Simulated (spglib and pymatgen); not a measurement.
Space group Pnma (No. 62); a = 6.8435 Å, b = 4.2648 Å, c = 7.4936 Å, α = 90.00°, β = 90.00°, γ = 90.00°

```tsv
atom	site	symmetry	x	y	z
Er	4c	.m.	0.0024	0.2500	0.8042
Ge	4c	.m.	0.2878	0.2500	0.1069
Rh	4c	.m.	0.1549	0.2500	0.4340
```

### Question
Which lines does a powder of this crystal give with Cu Kα1 radiation (λ = 1.54056 Å)?

### Answer
Simulated powder pattern, Cu Kα1, λ = 1.54056 Å (kinematic, ideal powder, no thermal factors, no anomalous dispersion; the 30 strongest lines at most, above 1 %, up to 2θ = 90°):

```
2θ (°)  d (Å)  I/Imax (%)    hkl
------  -----  ----------  -----
23.99   3.707          13  (011)
26.02   3.422         4.3  (200)
33.55   2.669         6.2  (210)
34.42   2.603          66  (112)
35.50   2.527          32  (202)
35.68   2.514         100  (211)
38.33   2.346          21  (103)
41.34   2.182          25  (301)
41.51   2.174         4.2  (212)
41.88   2.155          45  (013)
42.35   2.132          41  (020)
44.01   2.056         4.5  (113)
46.72   1.943         4.0  (311)
54.42   1.684         5.6  (303)
55.16   1.664         6.2  (114)
56.42   1.630          17  (222)
58.43   1.578          12  (123)
59.33   1.556         7.3  (402)
59.45   1.553          13  (411)
60.67   1.525          16  (321)
63.49   1.464         9.1  (105)
68.37   1.371          26  (314)
71.29   1.322         5.1  (323)
72.37   1.305         7.5  (132)
73.12   1.293          12  (231)
75.58   1.257         7.2  (422)
77.14   1.236         7.2  (033)
77.48   1.231         7.7  (512)
79.32   1.207         9.6  (125)
81.45   1.181         6.0  (116)
```

The structure is the DFT-relaxed one (GGA, GGA+U or r2SCAN) of Materials Project entry mp-20043. Worked out with spglib and pymatgen to 0.01 Å.
